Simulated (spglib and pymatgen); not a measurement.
# Cs$_{2}$CuF$_{6}$: a form to analyse

Here is the system:

```
Cs2CuF6
1.0
    0.00000     4.41993     4.41993
    4.41993     0.00000     4.41993
    4.41993     4.41993     0.00000
Cs Cu F
2 1 6
Cartesian
  2.20996   2.20996   2.20996
  6.62989   6.62989   6.62989
  0.00000   0.00000   0.00000
  7.00823   4.41993   4.41993
  1.83162   4.41993   4.41993
  4.41993   7.00823   4.41993
  4.41993   1.83162   4.41993
  4.41993   4.41993   7.00823
  4.41993   4.41993   1.83162
```

Question: What is the symmetry of this crystal? Give space group, standard cell and sites.

Answer: Cubic, point group m-3m, Pearson symbol cF36; the primitive cell holds 9 atoms. Sites, in one of the equivalent choices of origin:

Space group Fm-3m (No. 225); a = b = c = 8.8399 Å, α = β = γ = 90.00°

```
atom  site  symmetry       x       y       z
----  ----  --------  ------  ------  ------
Cs      8c      -43m  0.2500  0.2500  0.2500
Cu      4a      m-3m  0.0000  0.0000  0.0000
F      24e      4m.m  0.0000  0.0000  0.2072
```

Coordinates from mp-28692 of the Materials Project (computed, not measured). Worked out with spglib and pymatgen to 0.01 Å.
